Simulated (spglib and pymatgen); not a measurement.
**Sc2ReB6 in Pbam**

Space group Pbam (No. 55); a = 8.9321 Å, b = 11.2211 Å, c = 3.5176 Å, α = β = γ = 90.00°

```json
[
 {"atom": "Sc", "site": "4g", "symmetry": "..m", "x": "0.3223", "y": "0.4131", "z": "0.0000"},
 {"atom": "Sc", "site": "4g", "symmetry": "..m", "x": "0.4447", "y": "0.1287", "z": "0.0000"},
 {"atom": "Re", "site": "4g", "symmetry": "..m", "x": "0.1403", "y": "0.1796", "z": "0.0000"},
 {"atom": "B", "site": "4h", "symmetry": "..m", "x": "0.0534", "y": "0.0651", "z": "0.5000"},
 {"atom": "B", "site": "4h", "symmetry": "..m", "x": "0.2541", "y": "0.0777", "z": "0.5000"},
 {"atom": "B", "site": "4h", "symmetry": "..m", "x": "0.2963", "y": "0.2355", "z": "0.5000"},
 {"atom": "B", "site": "4h", "symmetry": "..m", "x": "0.1309", "y": "0.3176", "z": "0.5000"},
 {"atom": "B", "site": "4h", "symmetry": "..m", "x": "0.4800", "y": "0.2875", "z": "0.5000"},
 {"atom": "B", "site": "4h", "symmetry": "..m", "x": "0.0974", "y": "0.4728", "z": "0.5000"}
]
```

Q: List all atoms of the conventional cell.

A: 36 atoms, in fractional coordinates:

```tsv
atom	x	y	z
Sc	0.1777	0.9131	0.0000
Sc	0.3223	0.4131	0.0000
Sc	0.6777	0.5869	0.0000
Sc	0.8223	0.0869	0.0000
Sc	0.0553	0.6287	0.0000
Sc	0.4447	0.1287	0.0000
Sc	0.5553	0.8713	0.0000
Sc	0.9447	0.3713	0.0000
Re	0.1403	0.1796	0.0000
Re	0.3597	0.6796	0.0000
Re	0.6403	0.3204	0.0000
Re	0.8597	0.8204	0.0000
B	0.0534	0.0651	0.5000
B	0.4466	0.5651	0.5000
B	0.5534	0.4349	0.5000
B	0.9466	0.9349	0.5000
B	0.2459	0.5777	0.5000
B	0.2541	0.0777	0.5000
B	0.7459	0.9223	0.5000
B	0.7541	0.4223	0.5000
B	0.2037	0.7355	0.5000
B	0.2963	0.2355	0.5000
B	0.7037	0.7645	0.5000
B	0.7963	0.2645	0.5000
B	0.1309	0.3176	0.5000
B	0.3691	0.8176	0.5000
B	0.6309	0.1824	0.5000
B	0.8691	0.6824	0.5000
B	0.0200	0.7875	0.5000
B	0.4800	0.2875	0.5000
B	0.5200	0.7125	0.5000
B	0.9800	0.2125	0.5000
B	0.0974	0.4728	0.5000
B	0.4026	0.9728	0.5000
B	0.5974	0.0272	0.5000
B	0.9026	0.5272	0.5000
```

Structure: Materials Project mp-1196116, relaxed with DFT. By spglib and pymatgen, symprec 0.01 Å.
